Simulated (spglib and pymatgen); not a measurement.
Total pair distribution g(r) of the ideal crystal, all pairs weighted alike, broadened by a Gaussian of σ = 0.08 Å:

(r (Å), g(r)): (1.6, 0.00); (1.7, 0.02); (1.8, 0.24); (1.9, 0.89); (2.0, 1.36); (2.1, 2.02); (2.2, 2.60); (2.3, 1.88); (2.4, 0.43); (2.5, 0.08); (2.6, 0.51); (2.7, 1.57); (2.8, 1.85); (2.9, 1.04); (3.0, 0.84); (3.1, 0.81); (3.2, 0.40); (3.3, 0.60); (3.4, 0.95); (3.5, 1.03); (3.6, 0.88); (3.7, 0.72); (3.8, 0.94); (3.9, 1.29); (4.0, 1.43); (4.1, 1.52); (4.2, 1.42); (4.3, 1.19); (4.4, 1.28); (4.5, 1.36); (4.6, 1.07); (4.7, 0.74); (4.8, 0.43); (4.9, 0.32); (5.0, 0.56); (5.1, 0.83); (5.2, 0.88); (5.3, 1.02); (5.4, 1.29); (5.5, 1.08); (5.6, 1.09); (5.7, 1.24); (5.8, 1.12); (5.9, 0.67); (6.0, 0.61)

Problem. Pick the candidate that matches the pair distribution.
A. In6WO12, R-3, hexagonal axes (No. 148), a = b = 9.5350 Å, c = 8.9694 Å, α = β = 90.00°, γ = 120.00°
B. Na2W4O13, P-1 (No. 2), a = 3.8519 Å, b = 8.3307 Å, c = 8.4198 Å, α = 95.66°, β = 103.09°, γ = 90.41°
C. Sb2WO6, P2₁ (No. 4), a = 5.5575 Å, b = 4.9745 Å, c = 9.2544 Å, α = γ = 90.00°, β = 96.47°
D. Na5InO4, Pmmn, origin choice 1 (No. 59), a = 7.3558 Å, b = 7.5570 Å, c = 5.4442 Å, α = β = γ = 90.00°

Solution. A, In6WO12, R-3, hexagonal axes (No. 148), a = b = 9.5350 Å, c = 8.9694 Å, α = β = 90.00°, γ = 120.00°

Other candidates: Na2W4O13, DFT-relaxed, Materials Project mp-27248; Sb2WO6, DFT-relaxed, Materials Project mp-28918; Na5InO4, DFT-relaxed, Materials Project mp-8840.

Coordinates from mp-20099 of the Materials Project (computed, not measured). (spglib and pymatgen; tolerance 0.01 Å.)
